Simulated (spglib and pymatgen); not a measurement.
```yaml
crystal:
  lattice:
    - [6.43929, 0.00000, 0.00000]
    - [0.00000, 3.78401, 0.00000]
    - [0.00000, 0.00000, 16.10398]
  atoms:
    - { symbol: Rb, position: [0.22482, 0.25000, 0.20090] }
    - { symbol: Rb, position: [0.77518, 0.75000, 0.79910] }
    - { symbol: Rb, position: [0.27518, 0.75000, 0.70090] }
    - { symbol: Rb, position: [0.72482, 0.25000, 0.29910] }
    - { symbol: Ce, position: [0.75173, 0.25000, 0.55787] }
    - { symbol: Ce, position: [0.24827, 0.75000, 0.44213] }
    - { symbol: Ce, position: [0.74827, 0.75000, 0.05787] }
    - { symbol: Ce, position: [0.25173, 0.25000, 0.94213] }
    - { symbol: F, position: [0.10779, 0.25000, 0.36899] }
    - { symbol: F, position: [0.89221, 0.75000, 0.63101] }
    - { symbol: F, position: [0.39221, 0.75000, 0.86899] }
    - { symbol: F, position: [0.60779, 0.25000, 0.13101] }
    - { symbol: F, position: [0.13310, 0.25000, 0.53751] }
    - { symbol: F, position: [0.86690, 0.75000, 0.46249] }
    - { symbol: F, position: [0.36690, 0.75000, 0.03751] }
    - { symbol: F, position: [0.63310, 0.25000, 0.96249] }
    - { symbol: F, position: [0.00246, 0.25000, 0.05616] }
    - { symbol: F, position: [0.99754, 0.75000, 0.94384] }
    - { symbol: F, position: [0.49754, 0.75000, 0.55616] }
    - { symbol: F, position: [0.50246, 0.25000, 0.44384] }
    - { symbol: F, position: [0.09683, 0.25000, 0.81308] }
    - { symbol: F, position: [0.90317, 0.75000, 0.18692] }
    - { symbol: F, position: [0.40317, 0.75000, 0.31308] }
    - { symbol: F, position: [0.59683, 0.25000, 0.68692] }
```

Task: Compute the reciprocal basis b1, b2, b3 (a_i·b_j = 2π δ_ij).

Result: rows in 1/Å:
```
0.9758  0.0000  0.0000
0.0000  1.6605  0.0000
0.0000  0.0000  0.3902
```

Zone volume 0.6321 Å⁻³.

Task: How many irreducible k-points remain of a Γ-centred 8×12×4 mesh, with time reversal?

Result: 105 of 384.

Coordinates from mp-1209496 of the Materials Project (computed, not measured). (spglib and pymatgen; tolerance 0.01 Å.)
